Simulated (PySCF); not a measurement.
Gas-phase reaction: c-Si3H6 + 6 SiH3Br = 3 SiH2Br2 + 3 Si2H6

Method: PySCF energies plus ideal-gas RRHO corrections (1 bar). † marks an energy on the PBE0/def2-TZVP geometry and frequencies; other levels use their own. MP2 freezes the core. 6-31G* has spherical d functions here. All species are closed-shell singlets. B3LYP is the form with VWN-RPA correlation. Br: all electrons, no relativistic terms. c-Si3H6: computed as isolated molecules; such fragments, hydroxides, amides, oligomers or adducts are transient or little studied in the gas. MP2 isn't extrapolated to the basis-set limit; its ΔH°(298 K) is -136.5 kJ in def2-SVP and -140.4 kJ in def2-TZVPP. The harmonic model lacks anharmonicity and excited electronic states, which grow with temperature; levels with a mode under 35 cm⁻¹ are left out. Internal rotation in Si2H6 is treated as a harmonic vibration of one conformer, which makes the entropy rough. Soft modes under 120 cm⁻¹ make the harmonic entropy rough for SiH2Br2.

ΔH° and ΔS° at 298 K: B3LYP/6-31G* -137 kJ, -127 J/K; BLYP/def2-TZVP† -128 kJ, -129 J/K; MP2/def2-TZVPP† -140 kJ, -129 J/K; r2SCAN/def2-TZVP† -140 kJ, -129 J/K; LDA/def2-TZVP† -158 kJ, -129 J/K.

**Question.** With the heat capacities included, give log10 K (1 bar) at 500, 800, 1600, 2000, 2500 K from B3LYP/6-31G*, BLYP/def2-TZVP†, MP2/def2-TZVPP†, r2SCAN/def2-TZVP†, LDA/def2-TZVP†.

**Answer.** 
| T (K) | B3LYP/6-31G* | BLYP/def2-TZVP† | MP2/def2-TZVPP† | r2SCAN/def2-TZVP† | LDA/def2-TZVP† |
|---|---|---|---|---|---|
| 500 | 7.7 | 6.7 | 8.0 | 7.9 | 9.8 |
| 800 | 2.6 | 1.9 | 2.7 | 2.7 | 3.8 |
| 1600 | -1.5 | -1.8 | -1.4 | -1.5 | -0.9 |
| 2000 | -2.2 | -2.5 | -2.2 | -2.2 | -1.7 |
| 2500 | -2.8 | -3.0 | -2.8 | -2.8 | -2.4 |
